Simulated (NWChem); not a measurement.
Isomers of C2H8Si2, each optimised at B3LYP/6-31G* with NWChem, gas phase unless a solvent is named. Flexible species stand in one conformer each, which need not be the lowest. Pople sets run with spherical d functions. Relative energies count from the lowest isomer at each level and are electronic, without zero-point energy, on those geometries.

A: C1C[SiH2][SiH2]1
B: C(=C)[SiH2][SiH3]
C: C=C([SiH3])[SiH3]
D: C1[SiH2]C[SiH2]1

Task: Which isomer is lowest, and do the levels agree? Levels: B3LYP/6-31G*; PBE/def2-TZVP; B3LYP/def2-TZVP; LDA (Slater exchange, VWN5)/def2-TZVP; Hartree-Fock/def2-TZVP; r2SCAN/def2-TZVP; TPSSh/def2-TZVP.

Result: All put D lowest.
```csv
quantity,A,B,C,D
"relative energy, B3LYP/6-31G* (kcal/mol)",14.3,19.1,20.3,0.0
"relative energy, PBE/def2-TZVP (kcal/mol)",14.7,23.5,26.1,0.0
"relative energy, B3LYP/def2-TZVP (kcal/mol)",16.8,20.0,20.5,0.0
"relative energy, LDA (Slater exchange, VWN5)/def2-TZVP (kcal/mol)",14.7,29.8,31.4,0.0
"relative energy, Hartree-Fock/def2-TZVP (kcal/mol)",18.7,18.3,16.7,0.0
"relative energy, r2SCAN/def2-TZVP (kcal/mol)",17.7,25.8,26.6,0.0
"relative energy, TPSSh/def2-TZVP (kcal/mol)",16.1,22.0,21.8,0.0
```
